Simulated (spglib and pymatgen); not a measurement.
Space group R-3, hexagonal axes (No. 148); a = b = 6.096 Å, c = 16.656 Å, α = β = 90.00°, γ = 120.00°

```
atom  site  symmetry       x       y       z
----  ----  --------  ------  ------  ------
Re      3a       -3.  0.0000  0.0000  0.0000
Cl     18f         1  0.3636  0.0232  0.2543
```

Expand the sites to the full conventional cell.

21 atoms, in fractional coordinates:

```json
[
 {"atom": "Re", "x": "0.0000", "y": "0.0000", "z": "0.0000"},
 {"atom": "Re", "x": "0.3333", "y": "0.6667", "z": "0.6667"},
 {"atom": "Re", "x": "0.6667", "y": "0.3333", "z": "0.3333"},
 {"atom": "Cl", "x": "0.0071", "y": "0.6969", "z": "0.0790"},
 {"atom": "Cl", "x": "0.0232", "y": "0.6596", "z": "0.7457"},
 {"atom": "Cl", "x": "0.0303", "y": "0.3565", "z": "0.5876"},
 {"atom": "Cl", "x": "0.3031", "y": "0.3101", "z": "0.0790"},
 {"atom": "Cl", "x": "0.3101", "y": "0.0071", "z": "0.9210"},
 {"atom": "Cl", "x": "0.3263", "y": "0.9697", "z": "0.5876"},
 {"atom": "Cl", "x": "0.3404", "y": "0.3636", "z": "0.7457"},
 {"atom": "Cl", "x": "0.3565", "y": "0.3263", "z": "0.4124"},
 {"atom": "Cl", "x": "0.3636", "y": "0.0232", "z": "0.2543"},
 {"atom": "Cl", "x": "0.6364", "y": "0.9768", "z": "0.7457"},
 {"atom": "Cl", "x": "0.6435", "y": "0.6737", "z": "0.5876"},
 {"atom": "Cl", "x": "0.6596", "y": "0.6364", "z": "0.2543"},
 {"atom": "Cl", "x": "0.6737", "y": "0.0303", "z": "0.4124"},
 {"atom": "Cl", "x": "0.6899", "y": "0.9929", "z": "0.0790"},
 {"atom": "Cl", "x": "0.6969", "y": "0.6899", "z": "0.9210"},
 {"atom": "Cl", "x": "0.9697", "y": "0.6435", "z": "0.4124"},
 {"atom": "Cl", "x": "0.9768", "y": "0.3404", "z": "0.2543"},
 {"atom": "Cl", "x": "0.9929", "y": "0.3031", "z": "0.9210"}
]
```

Coordinates from mp-1078114 of the Materials Project (computed, not measured). By spglib and pymatgen, symprec 0.01 Å.
